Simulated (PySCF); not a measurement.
Gas-phase reaction: 2 NaI ⇌ Na₂I₂

Computed with PySCF (xtb for GFN2) and rigid-rotor harmonic-oscillator thermochemistry at 1 bar. † marks an energy on the PBE0/def2-TZVP geometry and frequencies; other levels use their own. CCSD(T) freezes the core. All species are closed-shell singlets. B3LYP is the form with VWN-RPA correlation. For Na the outer core is correlated in a valence basis, which is rough. I: scalar-relativistic def2 core potential, no spin-orbit coupling. CCSD(T) isn't extrapolated to the basis-set limit; its ΔH°(298 K) is -183.6 kJ in def2-SVP and -177.1 kJ in def2-TZVPP. The harmonic model lacks anharmonicity and excited electronic states, which grow with temperature; levels with a mode under 35 cm⁻¹ are left out. Soft modes under 120 cm⁻¹ make the harmonic entropy rough for Na₂I₂.

ΔH° and ΔS° at 298 K: B3LYP/def2-TZVP† -160 kJ, -125 J/K; CCSD(T)/def2-SVP† -184 kJ, -125 J/K; GFN2-xTB -125 kJ, -115 J/K; HF/def2-TZVP† -160 kJ, -125 J/K; PBE/def2-TZVP† -164 kJ, -125 J/K; PBE0/def2-QZVP† -167 kJ, -125 J/K.

Task: With the heat capacities included, give log10 K (1 bar) at 500, 1200, 1800, 2000, 2500 K from B3LYP/def2-TZVP†, CCSD(T)/def2-SVP†, GFN2-xTB, HF/def2-TZVP†, PBE/def2-TZVP†, PBE0/def2-QZVP†.

Result: 
| T (K) | B3LYP/def2-TZVP† | CCSD(T)/def2-SVP† | GFN2-xTB | HF/def2-TZVP† | PBE/def2-TZVP† | PBE0/def2-QZVP† |
|---|---|---|---|---|---|---|
| 500 | 10.2 | 12.7 | 7.1 | 10.2 | 10.7 | 11.0 |
| 1200 | 0.7 | 1.7 | -0.3 | 0.7 | 0.9 | 1.0 |
| 1800 | -1.5 | -0.8 | -2.0 | -1.5 | -1.4 | -1.3 |
| 2000 | -1.9 | -1.3 | -2.3 | -1.9 | -1.8 | -1.7 |
| 2500 | -2.7 | -2.2 | -2.8 | -2.7 | -2.6 | -2.5 |
